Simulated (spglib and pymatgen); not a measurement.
Simulated powder pattern, Cu Kα, λ = 1.54184 Å (kinematic, ideal powder, no thermal factors, no anomalous dispersion; the 14 strongest lines at most, above 1 %, up to 2θ = 90°):

```
2θ (°)  I/Imax (%)
------  ----------
25.49           19
26.27           96
26.86          100
31.81           31
36.01           13
40.88           14
41.29           41
47.10           20
50.31           48
52.36           19
54.06           19
56.37           17
57.93           21
58.56           27
```

Pick the candidate that matches the pattern.
A. Zn3As2, Ia-3 (No. 206), a = b = c = 11.7593 Å, α = β = γ = 90.00°
B. SiP2, Pbam (No. 55), a = 10.1946 Å, b = 14.9840 Å, c = 3.4407 Å, α = β = γ = 90.00°
C. ZnP2, P4₁2₁2 (No. 92), a = b = 5.0344 Å, c = 18.3677 Å, α = β = γ = 90.00°
D. ZnP2, P4₃2₁2 (No. 96), a = b = 5.0527 Å, c = 18.4153 Å, α = β = γ = 90.00°

C, ZnP2, P4₁2₁2 (No. 92), a = b = 5.0344 Å, c = 18.3677 Å, α = β = γ = 90.00°

Other candidates: SiP2, DFT-relaxed, Materials Project mp-9996; ZnP2, DFT-relaxed, Materials Project mp-11025; Zn3As2, DFT-relaxed, Materials Project mp-1196003.

Coordinates from mp-2782 of the Materials Project (computed, not measured). (spglib and pymatgen; tolerance 0.01 Å.)
